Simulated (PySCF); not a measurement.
Gas-phase reaction: Sn(OH)2 + 3 SnCl2 → Sn2O2 + 2 SnHCl3

Computed with PySCF and rigid-rotor harmonic-oscillator thermochemistry at 1 bar. † marks an energy on the PBE0/def2-TZVP geometry and frequencies. CCSD(T) freezes the core. All species are closed-shell singlets. B3LYP is the form with VWN-RPA correlation. Sn: scalar-relativistic def2 core potential, no spin-orbit coupling. Sn(OH)2, Sn2O2, SnHCl3: computed as isolated molecules; such fragments, hydroxides, amides, oligomers or adducts are transient or little studied in the gas. CCSD(T) isn't extrapolated to the basis-set limit; its ΔH°(298 K) is 41.9 kJ in def2-SVP and 56.6 kJ in def2-TZVPP. The harmonic model lacks anharmonicity and excited electronic states, which grow with temperature; levels with a mode under 35 cm⁻¹ are left out. Internal rotation in Sn(OH)2 is treated as a harmonic vibration of one conformer, which makes the entropy rough. Soft modes under 120 cm⁻¹ make the harmonic entropy rough for SnCl2, SnHCl3. Warning, large T1 diagnostic: Sn2O2 (CCSD(T)/def2-TZVPP†).

ΔH° and ΔS° at 298 K: B3LYP/def2-TZVP† 156 kJ, -208 J/K; BLYP/def2-TZVP† 186 kJ, -208 J/K; CCSD(T)/def2-TZVPP† 57 kJ, -208 J/K; PBE/def2-TZVP† 131 kJ, -208 J/K; PBE0/def2-SVP† 113 kJ, -208 J/K; r2SCAN/def2-TZVP† 84 kJ, -208 J/K.

### Question
With the heat capacities included, give log10 K (1 bar) at 600, 1200, 1400, 1600, 1800 K from B3LYP/def2-TZVP†, BLYP/def2-TZVP†, CCSD(T)/def2-TZVPP†, PBE/def2-TZVP†, PBE0/def2-SVP†, r2SCAN/def2-TZVP†.

### Answer
| T (K) | B3LYP/def2-TZVP† | BLYP/def2-TZVP† | CCSD(T)/def2-TZVPP† | PBE/def2-TZVP† | PBE0/def2-SVP† | r2SCAN/def2-TZVP† |
|---|---|---|---|---|---|---|
| 600 | -24.3 | -26.9 | -15.7 | -22.1 | -20.6 | -18.0 |
| 1200 | -17.2 | -18.5 | -12.9 | -16.1 | -15.3 | -14.0 |
| 1400 | -16.1 | -17.2 | -12.4 | -15.2 | -14.5 | -13.4 |
| 1600 | -15.3 | -16.3 | -12.0 | -14.4 | -13.9 | -12.9 |
| 1800 | -14.6 | -15.5 | -11.7 | -13.9 | -13.4 | -12.5 |
